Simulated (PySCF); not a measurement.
Gas-phase reaction: 2 WOF₄ + 2 WF₅OH + 3 F₂ = 2 HO₂ + 4 WF₆

Energies from PySCF (xtb for GFN2), thermal terms from the rigid-rotor harmonic-oscillator model, ideal gas at 1 bar. † marks an energy on the PBE0/def2-TZVP geometry and frequencies; other levels use their own. MP2 and CCSD(T) freeze the core. Open shells (unrestricted): HO₂ (multiplicity 2); the rest are closed-shell singlets. GFN2 has no spin-polarisation term. W: scalar-relativistic def2 core potential, no spin-orbit coupling. WF₅OH: computed as isolated molecules; such fragments, hydroxides, amides, oligomers or adducts are transient or little studied in the gas. MP2 isn't extrapolated to the basis-set limit. CCSD(T) isn't extrapolated to the basis-set limit. Warning, large T1 diagnostic: WF₅OH, WF₆, WOF₄ (CCSD(T)/def2-SVP†). Warning, point group unlike the PBE0 one: WF₅OH (GFN2-xTB).

| level | ΔH°(298 K), kJ |
|---|---|
| BLYP/def2-TZVP† | -771 |
| CCSD(T)/def2-SVP† | (withheld) |
| GFN2-xTB | -1179 |
| HF/def2-TZVP† | (withheld) |
| MP2/def2-SVP† | (withheld) |
| PBE0/def2-QZVP† | (withheld) |
| PBE0/def2-TZVP | -811 |
| r2SCAN/def2-TZVP† | -850 |
| LDA/def2-TZVP† | -841 |

Complete the blanks.


- CCSD(T)/def2-SVP†, ΔH°(298 K), kJ: -720
- HF/def2-TZVP†, ΔH°(298 K), kJ: -986
- MP2/def2-SVP†, ΔH°(298 K), kJ: -655
- PBE0/def2-QZVP†, ΔH°(298 K), kJ: -828
